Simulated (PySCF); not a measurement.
Gas-phase reaction: SiH2Br2 + 2 H ⇌ Br2 + SiH4

Energies from PySCF (xtb for GFN2), thermal terms from the rigid-rotor harmonic-oscillator model, ideal gas at 1 bar. Table values come from the NASA 1993 polynomials. † marks an energy on the PBE0/def2-TZVP geometry and frequencies; other levels use their own. CCSD(T) freezes the core. 6-31G* has spherical d functions here. Open shells (unrestricted): H (multiplicity 2); the rest are closed-shell singlets. GFN2 has no spin-polarisation term. B3LYP is the form with VWN-RPA correlation. Br: all electrons, no relativistic terms. CCSD(T) isn't extrapolated to the basis-set limit; its ΔH°(298 K) is -172.9 kJ in def2-SVP and -176.9 kJ in def2-TZVPP. The harmonic model lacks anharmonicity and excited electronic states, which grow with temperature; levels with a mode under 35 cm⁻¹ are left out. Soft modes under 120 cm⁻¹ make the harmonic entropy rough for SiH2Br2. The table's entry may be an old estimate for SiH2Br2 (not checked at source).

log10 K (1 bar standard state):

```csv
T (K),table,B3LYP/6-31G*,B3LYP/def2-TZVP†,CCSD(T)/def2-TZVPP†,GFN2-xTB,HF/def2-TZVP†
600,10.8,13.4,13.0,10.4,25.1,2.1
800,6.6,8.6,8.3,6.3,17.4,0.1
1200,2.4,3.6,3.4,2.2,9.5,-2.0
1800,-0.5,0.3,0.1,-0.7,4.2,-3.5
2000,-1.1,-0.4,-0.5,-1.3,3.1,-3.8
```
Ten kJ in ΔG° is worth 0.87 decades in K at 600 K and 0.26 at 2000 K.
